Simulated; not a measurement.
Mean-square displacements in composition Si15P, cell Si60P4, brought to this temperature after a much hotter stage [in the run: mean temperature 2075 K (target 2090 K); density 2.44 g/cm³; mean pressure 0.6 GPa against a target of 0; one k-point, which a denser mesh shifts by 0.0 GPa in pressure and 0.10 eV/Å in forces], at 2075 K. These are PBE (plane waves, PAW) values and carry that method's errors.

| t (ps) | MSD P (Å²) | MSD Si (Å²) |
|---|---|---|
| 0.024 | 0.084 | 0.096 |
| 0.034 | 0.157 | 0.180 |
| 0.052 | 0.306 | 0.362 |
| 0.076 | 0.520 | 0.638 |
| 0.112 | 0.919 | 1.11 |
| 0.166 | 1.54 | 1.91 |
| 0.244 | 2.55 | 3.23 |
| 0.358 | 4.11 | 5.38 |
| 0.526 | 6.26 | 8.82 |
| 0.772 | 9.40 | 14.0 |
| 1.136 | 13.1 | 22.3 |
| 1.668 | 17.8 | 34.3 |
| 2.450 | 20.4 | 51.4 |
| 3.600 | 31.0 | 75.8 |

Which species diffuse, and with what coefficients (D = slope/6 at long times)?

All species diffuse (liquid). D(P) is roughly 11 × 10⁻⁵ cm²/s (± 43 % between four groups of atoms; the run of 6.0 ps is short for it). D(Si) = 36 × 10⁻⁵ cm²/s (± 13 % between four groups of atoms) (1 Å²/ps = 10⁻⁴ cm²/s; fit over 20 to 60 % of the run; no finite-size correction, which would raise a liquid's D by some tens of per cent).
